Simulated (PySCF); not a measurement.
Gas-phase reaction: HF + 5 SiH2F = 3 SiH2F2 + Si2H5

Computed with PySCF (xtb for GFN2) and rigid-rotor harmonic-oscillator thermochemistry at 1 bar. † marks an energy on the PBE0/def2-TZVP geometry and frequencies; other levels use their own. MP2 and CCSD(T) freeze the core. Open shells (unrestricted): SiH2F (multiplicity 2), Si2H5 (multiplicity 2); the rest are closed-shell singlets. GFN2 has no spin-polarisation term. B3LYP is the form with VWN-RPA correlation. SiH2F, Si2H5: computed as isolated molecules; such fragments, hydroxides, amides, oligomers or adducts are transient or little studied in the gas. MP2 isn't extrapolated to the basis-set limit; its ΔH°(298 K) is -884.8 kJ in def2-SVP and -906.3 kJ in def2-TZVPP. CCSD(T) isn't extrapolated to the basis-set limit; its ΔH°(298 K) is -882.2 kJ in def2-SVP and -907.6 kJ in def2-TZVPP. The harmonic model lacks anharmonicity and excited electronic states, which grow with temperature; levels with a mode under 35 cm⁻¹ are left out. Internal rotation in Si2H5 is treated as a harmonic vibration of one conformer, which makes the entropy rough.

ΔH° and ΔS° at 298 K: B3LYP/def2-TZVP† -862 kJ, -344 J/K; CCSD(T)/def2-SVP† -882 kJ, -344 J/K; GFN2-xTB -951 kJ, -336 J/K; MP2/def2-SVP† -885 kJ, -344 J/K; PBE/def2-TZVP† -845 kJ, -344 J/K; PBE0/def2-QZVP† -858 kJ, -344 J/K.

### Question
With the heat capacities included, give log10 K (1 bar) at 600, 1000, 1200, 1400, 1600 K from B3LYP/def2-TZVP†, CCSD(T)/def2-SVP†, GFN2-xTB, MP2/def2-SVP†, PBE/def2-TZVP†, PBE0/def2-QZVP†.

### Answer
```
T (K)  B3LYP/def2-TZVP†  CCSD(T)/def2-SVP†  GFN2-xTB  MP2/def2-SVP†  PBE/def2-TZVP†  PBE0/def2-QZVP†
-----  ----------------  -----------------  --------  -------------  --------------  ---------------
600                57.1               58.9      65.3           59.1            55.6             56.7
1000               27.2               28.3      32.3           28.4            26.3             27.0
1200               19.8               20.7      24.2           20.8            19.1             19.6
1400               14.6               15.3      18.4           15.4            13.9             14.4
1600               10.7               11.3      14.1           11.4            10.1             10.5
```
